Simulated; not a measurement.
# How fast states decay through CsK2IO, part 2 of 2

Aim: relax a made-up compound, CsK2IO, and see how good a tunnel barrier it would be. It is built by putting Cs for part of the K in the K3IO structure of space group Pm-3m, with the volume rescaled by atomic radii. The parent structure comes from the Materials Project.

PBE DFT, plane waves, PAW files (the session's first sound run).

So far, decay constant at the filling level, zone centre (Å⁻¹): step 4 (decaying states in the gap, plane (001)) 0.102; step 5 (plane (100)) 0.141.

The structure was built from a prototype and need not be the compound's stable phase.

### Step 6. Band edges at another level, cutoff 500 eV

This step: r2SCAN DFT, plane waves, PAW files.

The edges again with r2SCAN, at the same atoms. Against that run the cutoff is 500 eV against 420.

Input file input.yaml:

```yaml
crystal:
  lattice:
    - [5.4579430071, 0.0, 0.0]
    - [0.0, 5.4579430071, 0.0]
    - [0.0, 0.0, 5.9082453181]
  atoms:
    - { symbol: K, position: [0.5, 0.0, 0.0] }
    - { symbol: Cs, position: [0.0, 0.0, 0.5] }
    - { symbol: K, position: [0.0, 0.5, 0.0] }
    - { symbol: I, position: [0.5, 0.5, 0.5] }
    - { symbol: O, position: [0.0, 0.0, 0.0] }
kpoints:
  mp_grid: { grid: [4, 4, 4] }
  band_path: { path: [VBM, CBM], npoints: 30 }
scf:
  occupations: { method: fixed }
hamiltonian:
  xc: r2scan
output:
  eigenvalues: true
```

The run is started by

```bash
$ dft run input.yaml --threads 2 --pin off --max-ram 4096MiB --backend cpu --events-out ev --progress --plain --runs-dir out
```

The job ended after 13 s (2 threads of Intel Xeon Platinum 8488C (Sapphire Rapids), shared host; peak memory 0.79 GiB; 26 s of CPU time).

This step gave:

```
free energy        : -16871.7516 eV
Fermi energy       : 5.534 eV
gap on the k-mesh  : 0.8932 eV
gap on path        : 0.8932 eV, by band count; negative where bands overlap
direct gap on path : 0.8932 eV
```

Levels at VBM (eV): -3.95, -3.70, -3.70, -0.43, -0.43, 0.00, 0.89, 1.51, 2.32, 3.31, 3.31.

The searched edges give 0.893 eV, as on the mesh.

### Step 7. Complex bands at another level, cutoff 500 eV

This step: r2SCAN DFT, plane waves, PAW files; complex bands by layer matching along the plane's normal.

The complex bands at that level, over its own gap, at (0, 0) and (0.5, 0).

Input file input.yaml:

```yaml
crystal:
  lattice:
    - [5.457943007, 0.0, 0.0]
    - [0.0, 5.457943007, 0.0]
    - [0.0, 0.0, 5.908245318]
  atoms:
    - { symbol: K, position: [0.5, 0.0, 0.0] }
    - { symbol: Cs, position: [0.0, 0.0, 0.5] }
    - { symbol: K, position: [0.0, 0.5, 0.0] }
    - { symbol: I, position: [0.5, 0.5, 0.5] }
    - { symbol: O, position: [0.0, 0.0, 0.0] }
kpoints:
  mp_grid: { grid: [4, 4, 4] }
scf:
  occupations: { method: fixed }
hamiltonian:
  xc: r2scan
output:
  eigenvalues: true
  transmission:
    leads: [[0, 0]]
    kpoints: [[0.0, 0.0], [0.5, 0.0]]
    e_range: [-1.0, 1.89]
    de: 0.06
```

Elapsed: 35 s, on 2 threads; peak memory 1.3 GiB; 70 s of CPU time.

This step gave:

```yaml
level_to_which_the_leads_are_filled: 0.4466 eV from the Fermi level
decay_constant_at_the_filling_level_zone_centre: 0.1492 Å⁻¹
decay_constant_at_the_filling_level_slowest_listed_point: 0.1492 Å⁻¹
```

K parallel (0, 0); values up to 1.5 1/Å, a degenerate pair printed once or twice; energies at which all values exceed this have no row. The Im kz of the slowest decaying states by energy, zero at the highest filled level on the SCF mesh:

```
energy (eV)  decay 1 (Å⁻¹)  decay 2 (Å⁻¹)  decay 3 (Å⁻¹)  decay 4 (Å⁻¹)
      -1.00         0.0921          0.363          0.517          0.699
      -0.88          0.357          0.457          0.685          0.784
      -0.76          0.350          0.377          0.670          0.771
      -0.64          0.252          0.342          0.655          0.758
      -0.52          0.334          0.639          0.744          0.893
      -0.40          0.153          0.326          0.623          0.730
      -0.28          0.292          0.316          0.606          0.716
      -0.22          0.312          0.327          0.598          0.709
      -0.10          0.302          0.374          0.580          0.694
       0.02         0.0435          0.292          0.405          0.561
       0.14          0.108          0.282          0.425          0.541
       0.26          0.136          0.275          0.440          0.521
       0.38          0.148          0.271          0.450          0.498
       0.50          0.147          0.271          0.456          0.475
       0.62          0.132          0.276          0.450          0.460
       0.74          0.104          0.283          0.422          0.462
       0.86         0.0504          0.291          0.392          0.461
       0.98          0.298          0.358          0.459          0.536
       1.10          0.305          0.319          0.456          0.516
       1.16          0.297          0.308          0.454          0.505
       1.28          0.245          0.313          0.448          0.483
       1.40          0.172          0.317          0.441          0.460
       1.52          0.318          0.433          0.438          0.787
       1.64          0.314          0.416          0.424          0.764
       1.76          0.304          0.398          0.414          0.741
       1.88          0.283          0.386          0.403          0.716
```

K parallel (0, 0). Table of Re kz of states that move upwards by energy, zero at the highest filled level on the SCF mesh:

```
energy (eV)  channel 1 (Å⁻¹)  channel 2 (Å⁻¹)  channel 3 (Å⁻¹)
      -1.00                -                -                -
      -0.94                -                -                -
      -0.82           -0.401                -                -
      -0.76           -0.369                -                -
      -0.70           -0.342                -                -
      -0.64           -0.317                -                -
      -0.52           -0.316           -0.316           -0.270
      -0.46           -0.248           -0.155           -0.155
      -0.40           -0.226                -                -
      -0.28           -0.181                -                -
      -0.22           -0.157                -                -
      -0.16           -0.131                -                -
      -0.04          -0.0621                -                -
       0.02                -                -                -
       0.08                -                -                -
       0.14                -                -                -
       0.26                -                -                -
       0.32                -                -                -
       0.38                -                -                -
       0.50                -                -                -
       0.56                -                -                -
       0.62                -                -                -
       0.74                -                -                -
       0.80                -                -                -
       0.86                -                -                -
       0.92           0.0462                -                -
       1.04            0.111                -                -
       1.10            0.133                -                -
       1.16            0.153                -                -
       1.28            0.188                -                -
       1.34            0.204                -                -
       1.40            0.220                -                -
       1.52           0.0521            0.249                -
       1.58            0.142            0.264                -
       1.64            0.197            0.278                -
       1.70            0.242            0.292                -
       1.82            0.320            0.323                -
       1.88            0.334            0.365                -
```

K parallel (0.5, 0); values up to 1.5 1/Å, a degenerate pair printed once or twice; energies at which all values exceed this have no row. Im kz of the slowest decaying states against energy, zero at the highest filled level on the SCF mesh:

| energy (eV) | decay 1 (Å⁻¹) | decay 2 (Å⁻¹) | decay 3 (Å⁻¹) | decay 4 (Å⁻¹) |
| --- | --- | --- | --- | --- |
| -1.00 | 0.0326 | 0.268 | 0.493 | 0.639 |
| -0.88 | 0.373 | 0.427 | 0.635 | 0.897 |
| -0.70 | 0.261 | 0.427 | 0.629 | 0.876 |
| -0.58 | 0.447 | 0.624 | 0.862 | 0.917 |
| -0.40 | 0.270 | 0.467 | 0.616 | 0.841 |
| -0.28 | 0.355 | 0.476 | 0.610 | 0.825 |
| -0.16 | 0.405 | 0.482 | 0.604 | 0.809 |
| 0.02 | 0.0893 | 0.451 | 0.489 | 0.594 |
| 0.14 | 0.140 | 0.471 | 0.493 | 0.587 |
| 0.32 | 0.187 | 0.440 | 0.492 | 0.553 |
| 0.44 | 0.210 | 0.418 | 0.502 | 0.566 |
| 0.56 | 0.229 | 0.399 | 0.509 | 0.557 |
| 0.74 | 0.252 | 0.372 | 0.516 | 0.543 |
| 0.86 | 0.265 | 0.355 | 0.518 | 0.533 |
| 1.04 | 0.282 | 0.329 | 0.516 | 0.519 |
| 1.16 | 0.291 | 0.310 | 0.505 | 0.518 |
| 1.28 | 0.290 | 0.299 | 0.492 | 0.516 |
| 1.46 | 0.258 | 0.310 | 0.472 | 0.512 |
| 1.58 | 0.233 | 0.316 | 0.457 | 0.507 |
| 1.76 | 0.189 | 0.323 | 0.434 | 0.499 |
| 1.88 | 0.153 | 0.328 | 0.416 | 0.493 |

At the listed wavevectors the last open channel is at -0.04 eV and the next at +0.92 eV on the grid. At +0.44 eV, the grid energy nearest the filling level (the middle of the gap on the SCF mesh), the slowest state at the listed wavevectors decays with κ = 0.149 Å⁻¹, its amplitude falling by e over 6.7 Å; the first such run, plane (001), gave 0.102 Å⁻¹.

### Step 8. The same cell, other settings

This step: PBE DFT, plane waves, PAW files; complex bands by layer matching along the plane's normal; changed: output.transmission.bias = [0.5], scf.max_iter = 60.

This run repeats an earlier one, its twin (the complex run, plane (001)), with two settings changed (scf.max_iter, output.transmission.bias; files written aside). The setting was drawn as a possible misstep, on purpose. Where the input is shown as a difference, that is against the step before, not the twin.

input.yaml, as its differences from that of step 7:

```diff
@@ -15,4 +15,5 @@
   occupations: { method: fixed }
+  max_iter: 60
 hamiltonian:
-  xc: r2scan
+  xc: pbe
 output:
@@ -22,3 +23,4 @@
     kpoints: [[0.0, 0.0], [0.5, 0.0]]
-    e_range: [-1.0, 1.89]
-    de: 0.06
+    e_range: [-1.0, 1.5]
+    de: 0.05
+    bias: [0.5]
```

Wall time 0.02 s (2 threads); peak memory 0.03 GiB.

The run ended with an error.

The program's message: “Error: YAML parse error: error: line 26 column 5: unknown field `bias`, expected one of leads, temperature, e_range, de, kmesh, mesh_tolerance, kpoints, reduced_basis”

The change that led to it: output.transmission.bias = [0.5].

### Step 9. Summary of results

* band gap: 0.500 eV
* least decay constant at mid-gap, normal to (001): 0.102 Å⁻¹
* least decay constant at mid-gap, normal to (100): 0.141 Å⁻¹
* least decay constant, r2SCAN: 0.149 Å⁻¹

What this shows: With PBE, the slowest decay at the wavevectors tried is κ = 0.102 Å⁻¹, normal to (001). Through such a film the transmission near mid-gap falls as exp(−2κd), a factor of ten every 11 Å. The decay depends on direction: 1.4 times faster normal to (100). A free electron under a barrier of half the gap would need a mass of 0.16 mₑ to decay at this rate. With r2SCAN the gap goes from 0.500 to 0.893 eV and the decay constant, over the first 2 listed wavevectors, from 0.102 to 0.149 Å⁻¹. The compound is made up by substitution; its stability against other phases and against distortions of the cell's symmetry was not tested. A semilocal functional narrows gaps, while spin-orbit coupling, left out here, narrows them in compounds of heavy elements, so the error in κ can go either way.

[Logs are printed without paths, hosts, clocks, repeated set-up lines and the standing remarks that a program may print on its own settings, such as how far it seeks lower states.]

[Hosts, paths, dates, database ids (printed as entryN), source tags and the programs' standing remarks are cut or masked in the printed files.]

[New means built here by substitution; the compound itself may be known and measured.]
